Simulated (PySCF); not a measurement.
Gas-phase reaction: 2 Ga2H6 + N2H2 = 2 GaH + 2 GaH3.NH3

Method: PySCF energies plus ideal-gas RRHO corrections (1 bar). † marks an energy on the PBE0/def2-TZVP geometry and frequencies; other levels use their own. MP2 freezes the core. All species are closed-shell singlets. B3LYP is the form with VWN-RPA correlation. Ga: all electrons, no relativistic terms. Adducts (GaH3.NH3) have no counterpoise correction, and HF, PBE, BLYP, B3LYP and PBE0 lack dispersion. Ga2H6, GaH, GaH3.NH3: computed as isolated molecules; such fragments, hydroxides, amides, oligomers or adducts are transient or little studied in the gas. MP2 isn't extrapolated to the basis-set limit.

MP2/def2-SVP† gives ΔH°(298 K) = -95 kJ.

Question: What do PBE0/def2-TZVP, B3LYP/def2-TZVP†, ωB97M-V/def2-TZVP† give?

Answer: PBE0/def2-TZVP: -86 kJ; B3LYP/def2-TZVP†: -132 kJ; ωB97M-V/def2-TZVP†: -103 kJ. For scale, ΔH°(298 K) is -95 kJ at this level, -103 kJ at ωB97M-V/def2-TZVP†, and runs from -168 to -28 kJ over the 19 levels computed.
